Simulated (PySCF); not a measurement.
C4H9O, SMILES [CH2]CCCO, multiplicity 2. Coordinates come from a r2SCAN-D4/def2-SVP optimisation. The isomer is the one that the SMILES or the coordinates give; other isomers of the formula were not compared. One conformer was computed; it need not be the lowest.

Give the equilibrium geometry at r2SCAN-D4/def2-SVP (PySCF confirms it by a frequency run) as bond lengths and angles. (The exact figures need the calculation; the answer reports its results.)

This is not unique; one that fits is 
Atoms: C1 C2 C3 C4 O5 H6 H7 H8 H9 H10 H11 H12 H13 H14. Bonds (Å): C1–C2 1.488, C1–H6 1.095, C1–H7 1.093, C2–C3 1.532, C2–H8 1.107, C2–H9 1.113, C3–C4 1.524, C3–H10 1.108, C3–H11 1.103, C4–O5 1.411, C4–H12 1.111, C4–H13 1.104, O5–H14 0.966. Bond angles (°): C2–C1–H6 120.2, C2–C1–H7 121.3, H6–C1–H7 117.6, C1–C2–C3 114.1, C1–C2–H8 110.1, C1–C2–H9 109.8, C3–C2–H8 109.6, C3–C2–H9 108.2, H8–C2–H9 104.5, C2–C3–C4 113.1, C2–C3–H10 109.2, C2–C3–H11 110.5, C4–C3–H10 109.0, C4–C3–H11 108.5, H10–C3–H11 106.4, C3–C4–O5 112.9, C3–C4–H12 109.6, C3–C4–H13 109.5, O5–C4–H12 112.0, O5–C4–H13 106.2, H12–C4–H13 106.4, C4–O5–H14 107.3.
Charge 0, spin multiplicity 2.
